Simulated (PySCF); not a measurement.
Gas-phase reaction: 4 SiHF + H = Si₂H₅ + 2 SiF₂

Method: PySCF energies plus ideal-gas RRHO corrections (1 bar). † marks an energy on the PBE0/def2-TZVP geometry and frequencies; other levels use their own. Open shells (unrestricted): H (multiplicity 2), Si₂H₅ (multiplicity 2); the rest are closed-shell singlets. B3LYP is the form with VWN-RPA correlation. SiHF, Si₂H₅: computed as isolated molecules; such fragments, hydroxides, amides, oligomers or adducts are transient or little studied in the gas.

```tsv
level	ΔH°(298 K), kJ
B3LYP/def2-TZVP†	-618
BLYP/def2-TZVP†	-593
PBE/def2-TZVP†	___
PBE0/def2-SVP†	___
PBE0/def2-TZVP	-658
LDA/def2-TZVP†	___
```

Question: Fill in the missing entries.

Answer: 
- PBE/def2-TZVP†, ΔH°(298 K), kJ: -641
- PBE0/def2-SVP†, ΔH°(298 K), kJ: -655
- LDA/def2-TZVP†, ΔH°(298 K), kJ: -707
